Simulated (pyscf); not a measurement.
Optimised with ωB97X-D3(BJ)/def2-SVP in PySCF.

**Question.** For the elementary gas-phase step O=Mo(=O)(SiH₃)–S–SH + hydrogen chloride (HCl) → O=Mo(=O)(SiH₃)–Cl + HS–SH (singlet surface; Mo–S, Cl–H broken, Cl–Mo, H–S formed), what barrier and reaction energy does B3LYP-D3(BJ)/def2-TZVP give, measured from the separated reactants?

**Answer.** ΔE‡ = 45.1 kJ/mol, ΔE = +10.3 kJ/mol. ωB97M-D3(BJ)/def2-TZVP gives 57.4 kJ/mol and +9.3 kJ/mol. Zero-point energy shifts the barrier by -1.4 kJ/mol. It is a four-centre exchange, with an imaginary mode of 716i cm⁻¹. On the reactant side the descent ends in an adduct with a Mo–S contact, 14.1 kJ/mol under the separated species and 57.4 kJ/mol under the saddle at ωB97X-D3(BJ)/def2-TZVP. On the product side the descent ends in an adduct with a Mo–S contact (not fully relaxed), 46.6 kJ/mol under the separated species and 54.5 kJ/mol under the saddle at ωB97X-D3(BJ)/def2-TZVP. At ωB97X-D3(BJ)/def2-TZVP the barrier from the zero used here is 43.3 kJ/mol. O=Mo(=O)(SiH₃)–S–SH is closed by a dative Mo–S contact. One saddle was located; it need not be the lowest between these sides. Elements past Kr carry the def2 core potentials, without spin-orbit coupling.
